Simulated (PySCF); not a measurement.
Al(AsH2)(F)(OMe) (CH₅AlAsFO), SMILES C[O][Al]([AsH2])[F]. Atoms are numbered in the order given.

```xyz
10

Al    -0.1817     0.5696    -0.3861
As     0.5497    -0.8007     1.4645
H     -0.5803    -1.7934     1.1810
H     -0.3112     0.0154     2.4319
F     -0.2700     2.2298    -0.2315
O     -0.5123    -0.1413    -1.8789
C     -0.8926     0.1801    -3.1867
H     -0.1360    -0.1803    -3.9063
H     -1.8507    -0.3077    -3.4405
H     -1.0148     1.2683    -3.3394
```
Charge 0, spin multiplicity 1.

Geometry: B3LYP-D3(BJ)/def2-SVP. The structure was generated by enumeration; whether it is a known compound was not checked. Other conformers were not sampled.

All values below come from HF/pcSseg-1 (PySCF).

GIAO shieldings, no solvent; atoms alike by connectivity are averaged. δ = σ(ref) − σ: ⁷⁵As against AsH3 (σ = 1982.6 ppm); ¹H against TMS (σ = 31.99 ppm); ¹⁹F against CFCl3 (σ = 238.5 ppm); ¹⁷O against H2O (σ = 333.0 ppm); ¹³C against TMS (σ = 192.6 ppm), references at their B3LYP-D3(BJ)/def2-TZVP geometries, non-relativistic.

Computed chemical shifts:
| nucleus | atoms | count | δ (ppm) |
|---|---|---|---|
| ⁷⁵As | As2 | 1 | -202.2 |
| ¹H | H8, H9, H10 | 3 | 4.02 |
| ¹H | H3, H4 | 2 | 1.58 |
| ¹⁹F | F5 | 1 | -122.0 |
| ¹⁷O | O6 | 1 | 4.4 |
| ¹³C | C7 | 1 | 51.6 |
